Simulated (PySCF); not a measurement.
Gas-phase reaction: GeCl2 + 2 ClF ⇌ GeCl4 + 2 F

Method: PySCF energies (xtb for GFN2) plus ideal-gas RRHO corrections (1 bar). † marks an energy on the PBE0/def2-TZVP geometry and frequencies; other levels use their own. MP2 freezes the core. 6-31G* has spherical d functions here. Open shells (unrestricted): F (multiplicity 2); the rest are closed-shell singlets. GFN2 has no spin-polarisation term. Spin-orbit splitting is ignored; it lowers the true energy and changes the entropy of F. Ge: all electrons, no relativistic terms. MP2 isn't extrapolated to the basis-set limit.

| level | ΔH°(298 K), kJ |
|---|---|
| GFN2-xTB | 119 |
| HF/6-31G* | ? |
| MP2/def2-SVP† | -168 |
| PBE0/def2-TZVP | -81 |
| r2SCAN/def2-TZVP† | ? |

Question: What belongs in the gaps?

Answer: 
- HF/6-31G*, ΔH°(298 K), kJ: -368
- r2SCAN/def2-TZVP†, ΔH°(298 K), kJ: -86
